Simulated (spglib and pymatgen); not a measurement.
Simulated powder pattern, Co Kα, λ = 1.79026 Å (kinematic, ideal powder, no thermal factors, no anomalous dispersion; the 14 strongest lines at most, above 1 %, up to 2θ = 90°):

```tsv
2θ (°)	I/Imax (%)
26.47	21
27.26	23
29.59	22
31.75	100
31.84	31
32.08	87
34.77	25
34.96	22
35.40	38
36.65	36
37.38	29
37.85	49
49.42	20
51.22	20
```

Q: Pick the candidate that matches the pattern.
A. ZnSeO4, Cmcm (No. 63), a = 5.4880 Å, b = 8.1505 Å, c = 6.5119 Å, α = β = γ = 90.00°
B. Pb2SeS, P4/mmm (No. 123), a = b = 4.2971 Å, c = 6.0924 Å, α = β = γ = 90.00°
C. Ge3PbSe4, Pm (No. 6), a = 4.5955 Å, b = 3.9962 Å, c = 11.4821 Å, α = γ = 90.00°, β = 90.05°
D. PbSeO3, P2₁/c (No. 14), a = 9.1893 Å, b = 8.0730 Å, c = 8.8486 Å, α = γ = 90.00°, β = 103.40°

A: D, PbSeO3, P2₁/c (No. 14), a = 9.1893 Å, b = 8.0730 Å, c = 8.8486 Å, α = γ = 90.00°, β = 103.40°

Other candidates: Pb2SeS, DFT-relaxed, Materials Project mp-1219943; Ge3PbSe4, DFT-relaxed, Materials Project mp-1224389; ZnSeO4, DFT-relaxed, Materials Project mp-754358.

Structure: Materials Project mp-630329, relaxed with DFT. Worked out with spglib and pymatgen to 0.01 Å.
